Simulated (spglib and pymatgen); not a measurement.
Space group Pnma (No. 62); a = 13.759 Å, b = 7.539 Å, c = 7.478 Å, α = β = γ = 90.00°

```
atom  site  symmetry       x       y       z
----  ----  --------  ------  ------  ------
Na      4c       .m.  0.3457  0.2500  0.0468
Fe      4c       .m.  0.1016  0.2500  0.3000
Br      4c       .m.  0.0517  0.2500  0.5996
Br      8d         1  0.2005  0.0016  0.2381
Br      4c       .m.  0.4634  0.2500  0.3790
```

Question: Decompose the zone-centre vibrations into irreducible representations and say which are IR or Raman active.

Answer: Point group mmm, 24 atoms in the primitive cell, 72 modes. Γ = 11Ag + 7B1g + 11B2g + 7B3g + 7Au + 11B1u + 7B2u + 11B3u. Acoustic: B1u + B2u + B3u. IR active: 10B1u + 6B2u + 10B3u. Raman active: 11Ag + 7B1g + 11B2g + 7B3g. Silent: 7Au. (Labels as in phonopy's character tables, standard setting.)

Coordinates from mp-1210192 of the Materials Project (computed, not measured). (spglib and pymatgen; tolerance 0.01 Å.)
